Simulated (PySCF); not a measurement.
pentachlorodisilane (Cl₅HSi₂), SMILES Cl[SiH](Cl)[Si](Cl)(Cl)Cl.

The structure is a stationary point at ωB97X-D3(BJ)/def2-SVP. The values are those of a single conformer.

These are ωB97X-D3(BJ)/def2-SVP run with PySCF 2.14.0 values and carry that method's errors.

Frequencies are harmonic and unscaled.

Problem. List the normal modes with their intensities. (Estimate from the structure and the level; the computed values follow.)

Solution. 
```tsv
mode	ν (cm⁻¹)	IR (km/mol)	moving atoms (share of kinetic energy)
1	21	0.1	Cl 97 %
2	52	0.9	Cl 97 %
3	66	1.8	Cl 92 %
4	124	0.0	Cl 98 %
5	133	0.5	Cl 88 %, Si 11 %
6	175	5.8	Cl 85 %, Si 15 %
7	198	2.0	Cl 79 %, Si 21 %
8	202	17.0	Cl 68 %, Si 30 %
9	246	24.3	Si 50 %, Cl 48 %
10	391	11.0	Cl 63 %, Si 34 %
11	523	124.5	Si 50 %, Cl 49 %
12	611	17.9	Si 59 %, Cl 37 %
13	613	66.5	Si 60 %, Cl 25 %, H 15 %
14	633	236.8	Si 64 %, Cl 35 %
15	640	137.3	Si 68 %, Cl 29 %
16	781	102.8	H 76 %, Si 22 %
17	811	104.5	H 92 %
18	2311	74.7	H 97 %
```
